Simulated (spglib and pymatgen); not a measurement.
BaNaH6Ir: one structure

Space group F-43m (No. 216); a = b = c = 7.8451 Å, α = β = γ = 90.00°

```json
[
 {"atom": "Na", "site": "4c", "symmetry": "-43m", "x": "0.2500", "y": "0.2500", "z": "0.2500"},
 {"atom": "Ba", "site": "4d", "symmetry": "-43m", "x": "0.7500", "y": "0.7500", "z": "0.7500"},
 {"atom": "H", "site": "24f", "symmetry": "2.mm", "x": "0.0000", "y": "0.0000", "z": "0.2150"},
 {"atom": "Ir", "site": "4a", "symmetry": "-43m", "x": "0.0000", "y": "0.0000", "z": "0.0000"}
]
```

Q: Which lines does a powder of this crystal give with Cu Kα radiation (λ = 1.54184 Å)?

A: Simulated powder pattern, Cu Kα, λ = 1.54184 Å (kinematic, ideal powder, no thermal factors, no anomalous dispersion; the 30 strongest lines at most, above 1 %, up to 2θ = 90°):

```tsv
2θ (°)	d (Å)	I/Imax (%)	hkl
19.60	4.529	93	(111)
22.67	3.923	1.4	(200)
32.27	2.774	100	(220)
38.04	2.365	52	(311)
46.29	1.961	20	(400)
50.72	1.800	23	(331)
57.56	1.601	39	(422)
61.41	1.510	18	(511)+(333)
67.54	1.387	12	(440)
71.09	1.326	18	(531)
76.85	1.240	17	(620)
80.24	1.196	6.4	(533)
85.82	1.132	4.4	(444)
89.14	1.099	10	(551)+(711)
```

Structure: Materials Project mp-1182061, relaxed with DFT. Analysis: spglib and pymatgen, 0.01 Å.
